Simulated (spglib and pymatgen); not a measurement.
Film: EuPd, Cmcm (No. 63), a = 4.0682 Å, b = 11.1226 Å, c = 4.4235 Å, α = β = γ = 90.00°.

Substrate: MgO, Fm-3m (No. 225), a = b = c = 4.1940 Å, α = β = γ = 90.00°; face (111).

### Question
How well do low-index faces of EuPd match MgO (111)? Give a small common cell within about 3 % in length and 1 % in angle.

### Answer
One answer among several that fit: lattice matching after Zur and McGill, cells up to 250 Å², about 3 % in length and 1 % in angle, strain as put on the film; geometry alone, chemistry at the interface ignored.

| film face | film meshes | substrate meshes | area (Å²) | side 1 (Å) | side 2 (Å) | angle (°) | strain 1 (%) | strain 2 (%) |
|---|---|---|---|---|---|---|---|---|
| (100) | none | – | – | – | – | – | – | – |
| (010) | 6 | 14 | 106.6 | 5.93 | 18.04 | 85.3 | -1.3 | +0.1 |
| (001) | none | – | – | – | – | – | – | – |
| (110) | 6 | 21 | 159.9 | 8.90 | 18.52 | 76.1 | +0.6 | +1.2 |

MgO: Structure: Materials Project mp-1265, relaxed with DFT.

Structure: Materials Project mp-1018147, relaxed with DFT. (spglib and pymatgen; tolerance 0.01 Å.)
